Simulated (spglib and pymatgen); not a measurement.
# Sc$_{2}$Pd structure problem

Sc₂Pd: cubic, a = 12.4676 Å, b = 12.4676 Å, c = 12.4676 Å, α = 90.00°, β = 90.00°, γ = 90.00°.

Question: Compute d for (023) and (103) and their interplanar angle.

Answer: d(023) = 3.458 Å, d(103) = 3.943 Å, angle between normals 37.9°; both lie in the zone [6 3 -2].

Question: Give the spacings of the planes (-1 1 0) and (223) and the angle between them.

Answer: d(-1 1 0) = 8.816 Å, d(223) = 3.024 Å, angle between normals 90.0°; both lie in the zone [3 3 -4].

Question: Give the spacings of the planes (1 1 -1) and (3 -2 1) and the angle between them.

Answer: d(1 1 -1) = 7.198 Å, d(3 -2 1) = 3.332 Å, angle between normals 90.0°; both lie in the zone [-1 -4 -5].

Coordinates from mp-1190862 of the Materials Project (computed, not measured). Worked out with spglib and pymatgen to 0.01 Å.
